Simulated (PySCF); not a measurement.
C4H6O2Si, SMILES O[SiH2]c1ccco1 (GFN2-xTB optimised geometry):

```
13

O     -2.646    -1.131    -0.343
Si    -1.198    -1.770     0.013
C      0.096    -0.409     0.000
C      1.464    -0.409     0.000
C      1.877     0.942     0.000
C      0.732     1.677     0.002
O     -0.344     0.878     0.003
H     -2.881    -0.248    -0.068
H     -1.220    -2.384     1.345
H     -0.971    -2.736    -1.054
H      2.092    -1.276    -0.002
H      2.881     1.315    -0.002
H      0.559     2.736     0.004
```

Level of theory: PySCF with PBE0/def2-TZVP.

Task: What are the frontier orbital energies and the dipole moment?

Result: HOMO-2 -8.75 eV, HOMO-1 -8.24 eV, HOMO -6.71 eV, LUMO -0.21 eV, LUMO+1 0.19 eV; dipole moment 1.86 D.

Meta-Löwdin charges at PBE0/def2-TZVP: O1 -0.76, Si2 0.90, C3 -0.11, C4 -0.18, C5 -0.19, C6 0.04, O7 -0.23, H8 0.36, H9 -0.13, H10 -0.11, H11 0.14, H12 0.14, H13 0.14.
